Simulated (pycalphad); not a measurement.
All values are pycalphad results on the COST 507 light-alloy database (1999) (1 atm), not direct measurements. No gas phase is included, though pure Mg would boil below 1327 °C. The data set is of 1999 and partly superseded. Diffusion is slow at the low end, where real alloys seldom reach equilibrium.

**Question.** How does the equilibrium phase assembly of Al-16.8Mg (at.%) change on cooling from 1327 °C to 77 °C?

**Answer.** 
```json
[
 {"T (°C)": "578.3", "phases above": "liquid", "phases below": "fcc + liquid"},
 {"T (°C)": "450.5", "phases above": "fcc + liquid", "phases below": "ALMG_BETA + fcc"}
]
```
Changes were sought between steps of 25 K, so a narrower field can be missed.

Database names, with the compositions (at.%) that they take in these runs: ALMG_BETA: Al 61 Mg 39.
